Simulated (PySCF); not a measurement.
Gas-phase reaction: 2 AlCl2OH + 3 Cl = AlCl3.H2O + AlCl3 + ClO

Energies from PySCF (xtb for GFN2), thermal terms from the rigid-rotor harmonic-oscillator model, ideal gas at 1 bar. † marks an energy on the PBE0/def2-TZVP geometry and frequencies; other levels use their own. Open shells (unrestricted): Cl (multiplicity 2, electronic degeneracy 6), ClO (multiplicity 2, electronic degeneracy 4); the rest are closed-shell singlets. GFN2 has no spin-polarisation term. Spin-orbit splitting is ignored; it lowers the true energy and changes the entropy of Cl, ClO. Adducts (AlCl3.H2O) have no counterpoise correction, and HF, PBE, BLYP, B3LYP and PBE0 lack dispersion. AlCl2OH, AlCl3.H2O: computed as isolated molecules; such fragments, hydroxides, amides, oligomers or adducts are transient or little studied in the gas. The harmonic model lacks anharmonicity and excited electronic states, which grow with temperature; levels with a mode under 35 cm⁻¹ are left out. Soft modes under 120 cm⁻¹ make the harmonic entropy rough for AlCl3.H2O. Warning, point group unlike the PBE0 one: AlCl2OH (GFN2-xTB).

ΔH° and ΔS° at 298 K: BLYP/def2-TZVP† -329 kJ, -234 J/K; GFN2-xTB -234 kJ, -210 J/K; PBE0/def2-QZVP† -367 kJ, -234 J/K; PBE0/def2-SVP† -372 kJ, -234 J/K.

With the heat capacities included, give log10 K (1 bar) at 600, 800, 1000, 1200, 2000 K from BLYP/def2-TZVP†, GFN2-xTB, PBE0/def2-QZVP†, PBE0/def2-SVP†.


```csv
T (K),BLYP/def2-TZVP†,GFN2-xTB,PBE0/def2-QZVP†,PBE0/def2-SVP†
600,16.3,9.4,19.7,20.2
800,9.2,4.3,11.7,12.0
1000,4.8,1.2,6.8,7.1
1200,1.9,-0.9,3.6,3.8
2000,-3.9,-5.0,-2.9,-2.7
```
